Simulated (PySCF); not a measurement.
Gas-phase reaction: GeH2 + 2 F2 → GeF4 + H2

Energies from PySCF (xtb for GFN2), thermal terms from the rigid-rotor harmonic-oscillator model, ideal gas at 1 bar. † marks an energy on the PBE0/def2-TZVP geometry and frequencies; other levels use their own. CCSD(T) freezes the core. 6-31G* has spherical d functions here. All species are closed-shell singlets. B3LYP is the form with VWN-RPA correlation. Ge: all electrons, no relativistic terms. GeH2: computed as isolated molecules; such fragments, hydroxides, amides, oligomers or adducts are transient or little studied in the gas. CCSD(T) isn't extrapolated to the basis-set limit.

```tsv
level	ΔH°(298 K), kJ
B3LYP/6-31G*	-1356
B3LYP/def2-TZVP†	-1403
CCSD(T)/def2-SVP†	-1409
CCSD(T)/def2-TZVPP†	-1460
GFN2-xTB	[?]
HF/def2-TZVP†	-1540
M06-2X/def2-TZVP†	[?]
PBE/def2-TZVP†	[?]
PBE0/def2-QZVP†	-1437
PBE0/def2-TZVP	-1426
ωB97X-V/def2-TZVP†	[?]
```

### Question
Complete the blanks.

### Answer

- GFN2-xTB, ΔH°(298 K), kJ: -1091
- M06-2X/def2-TZVP†, ΔH°(298 K), kJ: -1537
- PBE/def2-TZVP†, ΔH°(298 K), kJ: -1364
- ωB97X-V/def2-TZVP†, ΔH°(298 K), kJ: -1448
